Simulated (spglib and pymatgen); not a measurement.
The cell below is in an arbitrary setting: basis, origin, orientation and order of atoms are not standard.

```xyz
40
Lattice="2.7549 -2.8824 2.4929 -3.2188 -1.2517 10.9800 0.9778 -8.3330 -10.7157" Properties=species:S:1:pos:R:3 pbc="T T T"
Li     1.3225    -4.9247     4.2414
Li    -0.6091    -7.3653    -0.8810
Li    -2.0062    -2.3530    10.7836
Li    -0.1678    -5.6751     9.8391
Li     0.5017    -5.0852    -3.4140
Li    -0.2095    -1.9232     5.4631
Li     1.1193    -6.8640    -6.2633
Li    -1.2950    -5.5150     1.9064
O      0.3484    -9.1781     2.7097
O     -1.0404    -3.7484     6.2862
O      0.6421    -7.1756    -3.9709
O     -0.4910    -3.8572     1.1199
O      1.7498    -9.5186    -3.6696
O      1.1747    -8.3069    -1.6685
O      1.1473    -2.0565     1.8386
O     -0.2604    -7.5520     5.4073
O     -0.6351    -5.0046     3.8660
O      0.3828    -6.9461     1.4649
O      0.5749    -3.7673     8.2669
O     -0.7857    -5.8586     7.7995
O      2.6129    -6.0932    -0.1412
O      3.0291    -7.4052    -3.0868
O     -0.0565    -5.4555    -1.3546
O     -1.7273    -7.5803     2.6519
O      1.5881    -8.7814    -6.5520
O      1.8847    -4.4992     1.9869
O     -1.5389    -2.1047     8.6835
O      1.3800    -3.3303    -0.3031
O      1.4198    -2.8906     4.4146
O      1.0633    -5.3086     6.3566
O      1.0951   -10.5752    -0.0519
O     -1.1742    -8.7690     0.6308
P      1.6002    -8.0507    -3.1712
P      1.0205    -3.4981     1.2291
P     -0.1217    -4.6128     7.1419
P     -0.4764    -8.1877     1.8959
V     -2.1236    -4.3748     4.2878
V      1.0677   -10.3442    -1.7061
V     -0.4184    -3.8493    -1.1155
V      2.7729    -9.8187    -7.1093
```

Problem. Reduce this cell to its standard setting and name the space group.

Solution. Orthorhombic, point group mm2, Pearson symbol oP40; the primitive cell holds 40 atoms. Sites, in one of the equivalent choices of origin:

Space group Pna2₁ (No. 33); a = 10.5059 Å, b = 4.7024 Å, c = 8.6514 Å, α = 90.00°, β = 90.00°, γ = 90.00°

```json
[
 {"atom": "Li", "site": "4a", "symmetry": "1", "x": "0.0873", "y": "0.0216", "z": "0.3256"},
 {"atom": "Li", "site": "4a", "symmetry": "1", "x": "0.3661", "y": "0.0340", "z": "0.1227"},
 {"atom": "V", "site": "4a", "symmetry": "1", "x": "0.1109", "y": "0.4826", "z": "0.0050"},
 {"atom": "P", "site": "4a", "symmetry": "1", "x": "0.2185", "y": "0.0848", "z": "0.8077"},
 {"atom": "O", "site": "4a", "symmetry": "1", "x": "0.2202", "y": "0.6882", "z": "0.1520"},
 {"atom": "O", "site": "4a", "symmetry": "1", "x": "0.0837", "y": "0.2346", "z": "0.8143"},
 {"atom": "O", "site": "4a", "symmetry": "1", "x": "0.2848", "y": "0.2612", "z": "0.3171"},
 {"atom": "O", "site": "4a", "symmetry": "1", "x": "0.2134", "y": "0.7386", "z": "0.4440"},
 {"atom": "O", "site": "4a", "symmetry": "1", "x": "0.0114", "y": "0.2974", "z": "0.4746"},
 {"atom": "O", "site": "4a", "symmetry": "1", "x": "0.0492", "y": "0.2551", "z": "0.1318"}
]
```

The structure is the DFT-relaxed one (GGA, GGA+U or r2SCAN) of Materials Project entry mp-616566. Worked out with spglib and pymatgen to 0.01 Å.
